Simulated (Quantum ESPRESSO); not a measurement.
```xyz
10
Lattice="0.0000 4.5380 4.6755 4.5380 0.0000 4.6755 4.5380 4.5380 0.0000" Properties=species:S:1:pos:R:3 pbc="T T T"
K      2.2690     2.2690     2.3378
K      6.8070     6.8070     7.0133
K      4.5380     4.5380     4.6755
As     0.0000     0.0000     0.0000
F      4.5380     4.5380     2.0917
F      4.5380     4.5380     7.2594
F      2.0524     4.5380     4.6755
F      7.0236     4.5380     4.6755
F      4.5380     2.0524     4.6755
F      4.5380     7.0236     4.6755
```
The cell was made here from a computed Materials Project entry: strained by +2 % along the cube axis and by -1 % across it, atoms relaxed (PBE without dispersion, pw.x of a modified build of Quantum ESPRESSO, symmetry kept). The parent is K3AsF6 in Fm-3m; whether this form has been observed was not checked. Stability against distortions was not tested.

A lattice sum over point charges, one formal value an element (K +1, As +3, F -1), with no Sternheimer factor, costs far less than a self-consistent run. Taken along the main axis of each site's self-consistent tensor, it gives:

| site | V along that axis, point charges (a.u.) |
|---|---|
| K2 (atom 3) | 0.004 |
| As (atom 4) | 0.004 |
| F1 (atoms 5, 6) | 0.080 |
| F2 (atoms 7, 8, 9, 10) | 0.089 |

How do the values of the PAW reconstruction of the field gradient on a scalar-relativistic PBE ground state (Quantum ESPRESSO, JTH datasets) compare?


```
site  Vzz, PAW (a.u.)  PAW over point charges
----  ---------------  ----------------------
K2              0.118                      30
As              0.136                      33
F1              0.680                     8.5
F2              0.657                     7.4
```
  Cores are frozen. Against all-electron runs on small test molecules, this scheme's |Vzz| missed by +10 % on K, −8 % on As, −6 to +4 % (−29 % in KF) on F.
